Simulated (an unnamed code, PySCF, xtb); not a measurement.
Series formyl-X, proton added: substituent effects on one reactive site. Isolated molecules, 0 K electronic values unless said otherwise. One relaxed conformer stands for each flexible species; it need not be the lowest. The site is fixed along the series; a substituent can offer a better one. Strings in code marks are SMILES.

Quantity: proton affinity at 298 K, in kJ/mol. The restricted reference of `O=CC=O`, `[H]/[O+]=C\C=O` and `C#CC=O` is unstable towards unrestricted orbitals. Enthalpy corrections at 298 K come from GFN2-xTB frequencies (xtb).

Level 1: frozen-core MP2/cc-pVTZ // TPSSh-D3(BJ)/def2-TZVP (unnamed code)
Level 2: B3LYP/3-21G // TPSSh-D3(BJ)/def2-TZVP (PySCF)
Level 3: PBE/6-31G* // TPSSh-D3(BJ)/def2-TZVP (PySCF)
Level 4: HF/3-21G // TPSSh-D3(BJ)/def2-TZVP (PySCF)

```
species                                                                   level 1  level 2  level 3  level 4
------------------------------------------------------------------------  -------  -------  -------  -------
X = H, proton added: `C=[OH+]`                                              717.4    718.0    711.7    740.3
X = methylthio, proton added: `[H]/[O+]=C/SC` (C–S–C–O torsion 0°)          807.5    781.5    800.5    787.7
X = borono, proton added: `[H]/[O+]=C\B(O)O`                                724.4    729.3    737.1    720.7
X = ethynyl, proton added: `[O+](/[H])=C/C#C`                               760.4    780.5    781.6    784.7
X = amino, proton added: `[H]/[O+]=C/N`                                     841.6    858.6    841.0    872.2
X = hydroxy, proton added: `O/C=[O+]\[H]` (H–O–C–O torsion 0°)              731.0    735.4    731.9    744.8
X = cyclopropyl, proton added: `[H]/[O+]=C\C1CC1` (O–C–C–C torsion 149°)    827.8    845.6    841.4    852.6
X = formyl, proton added: `O=C/C=[O+]\[H]` (O–C–C–O torsion 180°)           685.3    690.5    691.7    696.0
X = siloxy, proton added: `[H]/[O+]=C/O[SiH3]` (O–C–O–Si torsion 0°)        788.0    806.2    789.0    821.5
X = acetyl, proton added: `[H]/[O+]=C\C(C)=O` (O–C–C–O torsion 0°)          750.2    750.9    761.4    731.6
X = germyl, proton added: `[H]/[O+]=[CH]\[GeH3]`                            772.0    782.8    768.6    803.8
X = mercapto, proton added: `[H]/[O+]=C\S` (O–C–S–H torsion 0°)             759.4    735.2    754.6    735.4
```
